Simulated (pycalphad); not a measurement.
Phase fractions of Mg-1.9Cu-9.48Zn (at.%)

Computed with pycalphad from the COST 507 light-alloy database (1999), at 1 atm. These are 1990s assessments: newer ones move some temperatures and phases. Amounts are mole fractions of atoms. Kinetics are ignored, which matters at the lower temperatures.

| T (K) | liquid | hcp | LAVES_C15 | LAVES_C36 | MGZN |
|---|---|---|---|---|---|
| 830 | 1.000 | - | - | - | - |
| 790 | 0.723 | 0.277 | - | - | - |
| 750 | 0.557 | 0.443 | - | - | - |
| 710 | 0.455 | 0.545 | - | - | - |
| 670 | 0.083 | 0.806 | - | 0.111 | - |
| 630 | - | 0.859 | - | 0.141 | - |
| 590 | - | 0.854 | - | 0.146 | - |
| 550 | - | 0.849 | - | 0.150 | 0.001 |
| 510 | - | 0.839 | - | 0.135 | 0.026 |
| 470 | - | 0.830 | - | 0.123 | 0.047 |
| 430 | - | 0.822 | - | 0.113 | 0.064 |
| 390 | - | 0.817 | - | 0.105 | 0.078 |
| 350 | - | 0.812 | - | 0.098 | 0.090 |

Database names, with the compositions (at.%) that they take in these runs: LAVES_C15: Zn 44 Mg 34 Cu 23; LAVES_C36: Zn 51-54 Mg 33 Cu 13-16; MGZN: Mg 48 Zn 46 Cu 6.
